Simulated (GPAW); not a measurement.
**Ta2NO2 MXene monolayer in an electric field**

Aim: the dipole that a field along the normal induces in Ta2NO2 MXene monolayer.

Program: GPAW 26.7.0. Level of theory: GPAW, PAW setups; layer in a repeated cell with vacuum, relaxation of atoms and in-plane cell, in the first sound run; inputs show where later runs differ. Results are calculated unless marked as measured.

## 1. The starting structure

The cell holds 5 atoms: 2 O, 2 Ta and 1 N. Its edges and angles: a = 3.155 Å, b = 3.155 Å, c = 18.922 Å, α = 90.0°, β = 90.0°, γ = 120.0°. Vacuum lies along c.

## 2. Relaxing the atoms

Forces are removed first; all later runs use this geometry.

Input file run.py:

```python
import json
import numpy as np
from ase import Atoms
from ase.filters import FrechetCellFilter
from ase.optimize import BFGS
from gpaw import GPAW, PW

slab = Atoms(
    ['O', 'Ta', 'N', 'Ta', 'O'],
    positions=[
        [-0.00000, 1.82130, 7.00000],
        [1.57729, 0.91065, 8.21613],
        [0.00000, 0.00000, 9.46084],
        [-0.00000, 1.82130, 10.70556],
        [1.57729, 0.91065, 11.92169]],
    cell=[[3.15458, 0.0, 0.0], [-1.57729, 2.73195, 0.0], [0.0, 0.0, 18.9217]],
    pbc=[True, True, True])

slab.calc = GPAW(mode=PW(600), xc='PBE', kpts={'size': (12, 12, 1), 'gamma': True},
                 occupations={'name': 'fermi-dirac', 'width': 0.05}, nbands='160%',
                 convergence={'density': 1e-05}, maxiter=200,
                 symmetry={'tolerance': 1e-3}, txt='slab.txt')
result = {}
# The in-plane cell is free; stress needs a cell that repeats along all three vectors
path = []
opt = BFGS(FrechetCellFilter(slab, mask=[1, 1, 0, 0, 0, 1]), maxstep=0.2)
opt.attach(lambda: path.append((slab.get_potential_energy(), slab.positions.tolist(), slab.get_forces().tolist())))
result['relaxed'] = bool(opt.run(fmax=0.02, steps=45))
result['path'] = path
result['cell'] = slab.cell.tolist()
print('in-plane lattice', slab.cell.cellpar().round(4)[[0, 1, 5]])
energy = slab.get_potential_energy()
fermi = slab.calc.get_fermi_level()
v = slab.calc.get_electrostatic_potential().mean((0, 1)) - fermi
n = slab.calc.get_pseudo_density().mean((0, 1))
L = slab.cell[2, 2]
z = np.arange(len(v)) * L / len(v)
low, high = slab.positions[:, 2].min(), slab.positions[:, 2].max()
below, above = np.interp([low - 4.8, high + 4.8], z, v)
slopes = [np.interp(x, z, np.gradient(v, z)) for x in (low - 4.8, high + 4.8)]
eps = np.array([[slab.calc.get_eigenvalues(k, s) for k in range(len(slab.calc.get_ibz_k_points()))]
                for s in range(slab.calc.get_number_of_spins())]) - fermi
top, bottom = eps[eps < 0].max(), eps[eps > 0].min()
dipole = slab.get_dipole_moment()[2]
print(f'energy {energy:.4f} eV, Fermi level {fermi:.4f} eV, dipole {dipole:.5f} e A')
print(f'potential 4.8 A off the faces, from the Fermi level: lower {below:.4f} eV, upper {above:.4f} eV')
print(f'slope of the potential there: lower {slopes[0]:.5f}, upper {slopes[1]:.5f} eV/A')
print(f'nearest levels on the mesh: {top:.4f} and {bottom:.4f} eV')
print('magnetic moment', round(slab.get_magnetic_moment(), 3))
result.update(energy=energy, fermi=fermi, dipole=dipole, below=below, above=above, slopes=slopes, edges=[top, bottom],
              z=z.tolist(), v=v.tolist(), n=n.tolist(), positions=slab.positions.tolist(),
              forces=slab.get_forces(apply_constraint=False).tolist(), moments=slab.get_magnetic_moments().tolist())
json.dump(result, open('result.json', 'w'))
```

Started as:

```console
OMP_NUM_THREADS=1 OPENBLAS_NUM_THREADS=1 python run.py
```

Output:

```text
Step          Energy          fmax
BFGS:    0      -46.895796        2.211175
BFGS:    1      -47.061127        1.562528
BFGS:    2      -47.225480        1.314290
BFGS:    3      -47.253908        0.871639
BFGS:    4      -47.268234        0.166899
BFGS:    5      -47.272195        0.130666
BFGS:    6      -47.281004        0.101869
BFGS:    7      -47.293220        0.127635
BFGS:    8      -47.298862        0.062176
BFGS:    9      -47.299021        0.010201
in-plane lattice [  3.105   3.105 120.   ]
energy -47.2919 eV, Fermi level 0.7608 eV, dipole -0.00021 e A
potential 4.8 A off the faces, from the Fermi level: lower 5.2710 eV, upper 5.2720 eV
slope of the potential there: lower -0.00092, upper 0.00051 eV/A
nearest levels on the mesh: -0.0306 and 0.0193 eV
magnetic moment 0.0
```

Wall time 9 min (1 thread of Intel Xeon Platinum 8488C (Sapphire Rapids), shared host); peak memory 0.45 GiB.

This step gave:

```yaml
dipole_along_the_normal: -2.05e-4 e·Å
levels_nearest_the_fermi_level_on_the_mesh: -0.03059, 0.01928 eV from the Fermi level
```

Electrostatic potential energy of an electron (without an applied field's), less the Fermi level, planar mean against z:

```csv
z (Å),"electrostatic potential energy of an electron (without an applied field's), less the Fermi level, planar mean (eV)"
0,5.27
1,5.27
2,5.27
3,5.27
4,5.27
5,5.26
6,4.89
7,-8.38
8,-22.1
9,-11.2
10,-12.0
11,-19.9
12,-5.71
13,4.99
14,5.26
15,5.27
16,5.27
17,5.27
18,5.27
```

The pseudo valence density, planar mean oscillates, so the rows of the table below give means over windows of 1.14 Å about each position, cut where the curve ends. Its maxima inside the range that stand out by 2 % of the span (Å: e/Å³): 7.2: 0.937, 8.2: 1.41, 9.5: 0.797, 10.7: 1.41, 11.7: 0.937. Its minima: 7.7: 0.777, 8.9: 0.672, 10.0: 0.672, 11.2: 0.777.

The pseudo valence density, planar mean by z; means over each step:

z (Å), pseudo valence density, planar mean (e/Å³) and a bar:
```
     3.99       0.00 
     5.13       0.00 
     6.27       0.15 ####
     7.41       0.85 ########################
     8.55       1.02 ############################
     9.69       0.76 #####################
    10.83       1.08 ##############################
    11.97       0.62 #################
    13.11       0.03 #
    14.25       0.00 
    15.39       0.00
```

The relaxation lowered the energy of the cell by 0.402 eV (energies extrapolated to zero smearing; the optimiser's log prints free energies). The largest force left on a free atom is 0.010 eV/Å.

## 3. The slab's potential

With the geometry fixed, the planar mean of the potential gives the vacuum level on each side.

This step: GPAW, PAW setups; slab in vacuum (GPAW 26.7.0).

The cell differs from the one that the last finished run ended in (c 18.922 → 18.600 Å).

run.py, as its differences from that of step 2:

```diff
@@ -3,4 +3,2 @@
 from ase import Atoms
-from ase.filters import FrechetCellFilter
-from ase.optimize import BFGS
 from gpaw import GPAW, PW
@@ -10,23 +8,16 @@
     positions=[
-        [-0.00000, 1.82130, 7.00000],
-        [1.57729, 0.91065, 8.21613],
-        [0.00000, 0.00000, 9.46084],
-        [-0.00000, 1.82130, 10.70556],
-        [1.57729, 0.91065, 11.92169]],
-    cell=[[3.15458, 0.0, 0.0], [-1.57729, 2.73195, 0.0], [0.0, 0.0, 18.9217]],
-    pbc=[True, True, True])
+        [-0.00000, 1.79270, 7.00000],
+        [1.55252, 0.89635, 8.09741],
+        [0.00000, -0.00000, 9.30000],
+        [-0.00000, 1.79270, 10.50260],
+        [1.55252, 0.89635, 11.60001]],
+    cell=[[3.10505, 0.0, 0.0], [-1.55252, 2.68905, 0.0], [0.0, 0.0, 18.6]],
+    pbc=[True, True, False])
 
-slab.calc = GPAW(mode=PW(600), xc='PBE', kpts={'size': (12, 12, 1), 'gamma': True},
+slab.calc = GPAW(mode=PW(500), xc='PBE', kpts={'size': (12, 12, 1), 'gamma': True},
                  occupations={'name': 'fermi-dirac', 'width': 0.05}, nbands='160%',
                  convergence={'density': 1e-05}, maxiter=200,
+                 poissonsolver={'dipolelayer': 'xy'},
                  symmetry={'tolerance': 1e-3}, txt='slab.txt')
 result = {}
-# The in-plane cell is free; stress needs a cell that repeats along all three vectors
-path = []
-opt = BFGS(FrechetCellFilter(slab, mask=[1, 1, 0, 0, 0, 1]), maxstep=0.2)
-opt.attach(lambda: path.append((slab.get_potential_energy(), slab.positions.tolist(), slab.get_forces().tolist())))
-result['relaxed'] = bool(opt.run(fmax=0.02, steps=45))
-result['path'] = path
-result['cell'] = slab.cell.tolist()
-print('in-plane lattice', slab.cell.cellpar().round(4)[[0, 1, 5]])
 energy = slab.get_potential_energy()
```

Output:

```text
energy -46.1807 eV, Fermi level 0.8708 eV, dipole 0.00012 e A
potential 4.8 A off the faces, from the Fermi level: lower 5.2715 eV, upper 5.2687 eV
slope of the potential there: lower 0.00027, upper -0.00027 eV/A
nearest levels on the mesh: -0.0321 and 0.0202 eV
magnetic moment 0.0
```

Run time: 60 s. Hardware: 1 thread; peak memory 0.24 GiB.

Numbers from this step:

| Property | Result |
| --- | --- |
| dipole along the normal | 1.21e-4 e·Å |
| levels nearest the Fermi level on the mesh | -0.03207, 0.02023 eV from the Fermi level |
| upper work function | 5.269 eV |
| lower work function | 5.271 eV |

Electrostatic potential energy of an electron (without an applied field's), less the Fermi level, planar mean against z:

```csv
z (Å),"electrostatic potential energy of an electron (without an applied field's), less the Fermi level, planar mean (eV)"
0,5.27
1,5.27
2,5.27
3,5.27
4,5.27
5,5.25
6,4.60
7,-12.2
8,-25.2
9,-11.5
10,-15.4
11,-15.5
12,-1.08
13,5.11
14,5.26
15,5.27
16,5.27
17,5.27
18,5.27
```

The pseudo valence density, planar mean oscillates, so the rows of the table below give means over windows of 1.16 Å about each position, cut where the curve ends. Its maxima inside the range that stand out by 2 % of the span (Å: e/Å³): 7.0: 0.922, 8.1: 1.40, 9.3: 0.793, 10.5: 1.40, 11.6: 0.922. Its minima: 7.6: 0.780, 8.7: 0.681, 9.9: 0.681, 11.0: 0.780.

Table of pseudo valence density, planar mean by z; means over each step:

z (Å), pseudo valence density, planar mean (e/Å³) and a bar:
```
     4.06       0.00 
     5.22       0.01 
     6.38       0.33 ##########
     7.54       0.98 ##############################
     8.70       0.89 ###########################
     9.86       0.87 ##########################
    11.02       1.00 ##############################
    12.18       0.36 ###########
    13.34       0.01 
    14.50       0.00
```

Force by atom:

```csv
atom,x (eV/Å),y (eV/Å),z (eV/Å),size
O1,0.0000,0.0000,-0.0796,0.0796
Ta2,0.0000,0.0000,0.0034,0.0034
N3,0.0000,0.0000,0.0000,0.0000
Ta4,0.0000,0.0000,-0.0034,0.0034
O5,0.0000,0.0000,0.0796,0.0796
```

The potential is flat to 2.7e-4 eV/Å where it is read, so the vacuum is wide enough.

## 4. In a field

A uniform field along the normal polarises the slab; the atoms stay fixed, so this is the electronic response alone.

run.py, as its differences from that of step 3:

```diff
@@ -4,2 +4,3 @@
 from gpaw import GPAW, PW
+from gpaw.external import ConstantElectricField
 
@@ -20,2 +21,3 @@
                  poissonsolver={'dipolelayer': 'xy'},
+                 external=ConstantElectricField(-0.2, [0, 0, 1]),
                  symmetry={'tolerance': 1e-3}, txt='slab.txt')
```

Output:

```text
energy -46.1858 eV, Fermi level 0.8699 eV, dipole -0.05144 e A
potential 4.8 A off the faces, from the Fermi level: lower 4.7141 eV, upper 5.8288 eV
slope of the potential there: lower 0.00028, upper -0.00026 eV/A
nearest levels on the mesh: -0.0321 and 0.0202 eV
magnetic moment 0.0
```

It took 3.1 min on 1 thread; peak memory 0.47 GiB.

This step gave:

* dipole along the normal: -0.05144 e·Å
* levels nearest the Fermi level on the mesh: -0.03208, 0.02022 eV from the Fermi level
* potential below the slab, the applied field's own ramp left out: 4.714 eV from the Fermi level
* potential above the slab, the applied field's own ramp left out: 5.829 eV from the Fermi level

Table of electrostatic potential energy of an electron (without an applied field's), less the Fermi level, planar mean by z:

z (Å), electrostatic potential energy of an electron (without an applied field's), less the Fermi level, planar mean (eV) and a bar from the least value:
```
        0        5.3 #############################
        1        4.7 #############################
        2        4.7 #############################
        3        4.7 #############################
        4        4.7 #############################
        5        4.7 #############################
        6        4.1 ############################
        7      -12.7 ############
        8      -25.5 
        9      -11.6 #############
       10      -15.3 ##########
       11      -15.1 ##########
       12       -0.6 ########################
       13        5.7 ##############################
       14        5.8 ##############################
       15        5.8 ##############################
       16        5.8 ##############################
       17        5.8 ##############################
       18        5.8 ##############################
```

Force by atom:

```csv
atom,x (eV/Å),y (eV/Å),z (eV/Å),size
O1,0.000,0.000,-0.010,0.010
Ta2,0.000,0.000,-0.068,0.068
N3,0.000,0.000,0.002,0.002
Ta4,0.000,0.000,-0.074,0.074
O5,0.000,0.000,0.150,0.150
```

The dipole is now -0.0514 e Å, against 1.2e-4 in the run without a field.

## 5. Field on

run.py, as its differences from that of step 4:

```diff
@@ -21,3 +21,3 @@
                  poissonsolver={'dipolelayer': 'xy'},
-                 external=ConstantElectricField(-0.2, [0, 0, 1]),
+                 external=ConstantElectricField(-0.1, [0, 0, 1]),
                  symmetry={'tolerance': 1e-3}, txt='slab.txt')
```

Output:

```text
energy -46.1819 eV, Fermi level 0.8706 eV, dipole -0.02572 e A
potential 4.8 A off the faces, from the Fermi level: lower 4.9917 eV, upper 5.5491 eV
slope of the potential there: lower 0.00028, upper -0.00027 eV/A
nearest levels on the mesh: -0.0321 and 0.0202 eV
magnetic moment 0.0
```

Run time: 3.2 min. Hardware: 1 thread; peak memory 0.47 GiB.

This step gave:

```
dipole along the normal                                         : -0.02572 e·Å
levels nearest the Fermi level on the mesh                      : -0.03207, 0.02021 eV from the Fermi level
potential below the slab, the applied field's own ramp left out : 4.992 eV from the Fermi level
potential above the slab, the applied field's own ramp left out : 5.549 eV from the Fermi level
```

The electrostatic potential energy of an electron (without an applied field's), less the Fermi level, planar mean by z:

z (Å), electrostatic potential energy of an electron (without an applied field's), less the Fermi level, planar mean (eV) and a bar from the least value:
```
      0.0        5.3 ##############################
      0.5        5.0 #############################
      1.0        5.0 #############################
      1.5        5.0 #############################
      2.0        5.0 #############################
      2.5        5.0 #############################
      3.0        5.0 #############################
      3.5        5.0 #############################
      4.0        5.0 #############################
      4.5        5.0 #############################
      5.0        5.0 #############################
      5.5        4.9 #############################
      6.0        4.3 #############################
      6.5        0.6 #########################
      7.0      -12.4 #############
      7.5      -13.5 ############
      8.0      -25.3 
      8.5      -18.3 #######
      9.0      -11.6 ##############
      9.5      -13.1 ############
     10.0      -15.4 ##########
     10.5      -25.7 
     11.0      -15.3 ##########
     11.5      -12.5 #############
     12.0       -0.8 ########################
     12.5        4.6 #############################
     13.0        5.4 ##############################
     13.5        5.5 ##############################
     14.0        5.5 ##############################
     14.5        5.5 ##############################
     15.0        5.5 ##############################
     15.5        5.5 ##############################
     16.0        5.5 ##############################
     16.5        5.5 ##############################
     17.0        5.5 ##############################
     17.5        5.5 ##############################
     18.0        5.5 ##############################
     18.5        5.4 ##############################
```

Force by atom:

```csv
atom,x (eV/Å),y (eV/Å),z (eV/Å),size
O1,0.000,0.000,-0.045,0.045
Ta2,0.000,0.000,-0.032,0.032
N3,0.000,0.000,0.001,0.001
Ta4,0.000,0.000,-0.039,0.039
O5,0.000,0.000,0.115,0.115
```

The dipole is now -0.0257 e Å, against 1.2e-4 in the run without a field.

## 6. Field on

run.py, as its differences from that of step 5:

```diff
@@ -21,3 +21,3 @@
                  poissonsolver={'dipolelayer': 'xy'},
-                 external=ConstantElectricField(-0.1, [0, 0, 1]),
+                 external=ConstantElectricField(-0.05, [0, 0, 1]),
                  symmetry={'tolerance': 1e-3}, txt='slab.txt')
```

Output:

```text
energy -46.1810 eV, Fermi level 0.8708 eV, dipole -0.01286 e A
potential 4.8 A off the faces, from the Fermi level: lower 5.1308 eV, upper 5.4094 eV
slope of the potential there: lower 0.00027, upper -0.00027 eV/A
nearest levels on the mesh: -0.0321 and 0.0202 eV
magnetic moment 0.0
```

Elapsed: 3.4 min, on 1 thread; peak memory 0.47 GiB.

The electrostatic potential energy of an electron (without an applied field's), less the Fermi level, planar mean by z:

```csv
z (Å),"electrostatic potential energy of an electron (without an applied field's), less the Fermi level, planar mean (eV)"
0,5.27
1,5.13
2,5.13
3,5.13
4,5.13
5,5.11
6,4.46
7,-12.3
8,-25.3
9,-11.6
10,-15.4
11,-15.4
12,-0.961
13,5.24
14,5.40
15,5.41
16,5.41
17,5.41
18,5.41
```

## 7. In a field

run.py, as its differences from that of step 6:

```diff
@@ -21,3 +21,3 @@
                  poissonsolver={'dipolelayer': 'xy'},
-                 external=ConstantElectricField(-0.05, [0, 0, 1]),
+                 external=ConstantElectricField(0.05, [0, 0, 1]),
                  symmetry={'tolerance': 1e-3}, txt='slab.txt')
```

Output:

```text
energy -46.1810 eV, Fermi level 0.8708 eV, dipole 0.01286 e A
potential 4.8 A off the faces, from the Fermi level: lower 5.4094 eV, upper 5.1308 eV
slope of the potential there: lower 0.00027, upper -0.00027 eV/A
nearest levels on the mesh: -0.0321 and 0.0202 eV
magnetic moment 0.0
```

Elapsed: 3.3 min, on 1 thread; peak memory 0.47 GiB.

(Part 1 of 2 ends here.)

[Logs are printed without paths, hosts, clocks, repeated set-up lines and the standing remarks that a program may print on its own settings, such as how far it seeks lower states.]

[Hosts, paths, dates, database ids (printed as entryN), source tags and the programs' standing remarks are cut or masked in the printed files.]
